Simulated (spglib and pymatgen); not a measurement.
## SbPt$_{3}$: a form to analyse

Space group I4/mmm (No. 139); a = 3.954 Å, b = 3.954 Å, c = 17.205 Å, α = 90.00°, β = 90.00°, γ = 90.00°

```
atom  site  symmetry       x       y       z
----  ----  --------  ------  ------  ------
Sb      4e       4mm  0.0000  0.0000  0.1358
Pt      4c      mmm.  0.0000  0.5000  0.0000
Pt      4d      -4m2  0.0000  0.5000  0.2500
Pt      4e       4mm  0.0000  0.0000  0.3863
```

Problem. List the strongest reflections for neutron radiation (λ = 1.5401 Å).

Solution. Simulated powder pattern, neutron, λ = 1.5401 Å (kinematic, ideal powder, no thermal factors, coherent scattering alone; the 30 strongest lines at most, above 1 %, up to 2θ = 90°):

| 2θ (°) | I/Imax (%) | hkl |
|---|---|---|
| 20.63 | 1.5 | (004) |
| 23.06 | 2.9 | (101) |
| 34.52 | 4.2 | (105) |
| 38.36 | 100 | (114) |
| 41.96 | 19 | (008) |
| 45.85 | 38 | (200) |
| 50.77 | 1.1 | (204) |
| 51.93 | 1.3 | (211) |
| 53.16 | 3.6 | (109) |
| 53.71 | 2.0 | (118) |
| 58.63 | 3.4 | (215) |
| 63.89 | 39 | (208) |
| 63.94 | 1.1 | (1 0 11) |
| 66.86 | 21 | (220) |
| 72.77 | 4.6 | (219) |
| 74.26 | 26 | (1 1 12) |
| 75.70 | 3.0 | (1 0 13) |
| 77.47 | 1.2 | (305) |
| 79.79 | 65 | (314) |
| 82.15 | 28 | (228) |
| 82.19 | 1.7 | (2 1 11) |
| 83.13 | 2.2 | (2 0 12) |
| 88.70 | 1.7 | (1 0 15) |

Coordinates from mp-1078755 of the Materials Project (computed, not measured). By spglib and pymatgen, symprec 0.01 Å.
